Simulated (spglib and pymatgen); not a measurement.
# K$_{2}$CuBiCl$_{6}$: one structure

This cell was written in a non-standard basis with a shifted origin.

```
K2CuBiCl6
1.0
    4.73249     5.48644    -7.55275
   -2.12016     5.24807    -4.76796
   -1.07846     0.94268     7.26079
Bi Cl Cu K
1 6 1 2
Direct
  0.25181   0.36317   0.91782
  0.99123   0.36317   0.39666
  0.51239   0.36317   0.43898
  0.99123   0.36317   0.91782
  0.51239   0.36317   0.91782
  0.99123   0.88433   0.91782
  0.51239   0.84201   0.91782
  0.75181   0.36317   0.91782
  0.00181   0.86317   0.41782
  0.50181   0.86317   0.41782
```

Question: What is the symmetry of this crystal? Give space group, standard cell and sites.

Answer: Cubic, point group m-3m, Pearson symbol cF40; the primitive cell holds 10 atoms. Sites, in one of the equivalent choices of origin:

Space group Fm-3m (No. 225); a = 10.4662 Å, b = 10.4662 Å, c = 10.4662 Å, α = 90.00°, β = 90.00°, γ = 90.00°

```csv
atom,site,symmetry,x,y,z
K,8c,-43m,0.2500,0.2500,0.2500
Cu,4b,m-3m,0.5000,0.5000,0.5000
Bi,4a,m-3m,0.0000,0.0000,0.0000
Cl,24e,4m.m,0.0000,0.0000,0.2606
```

The structure is the DFT-relaxed one (GGA, GGA+U or r2SCAN) of Materials Project entry mp-1110871. Analysis: spglib and pymatgen, 0.01 Å.
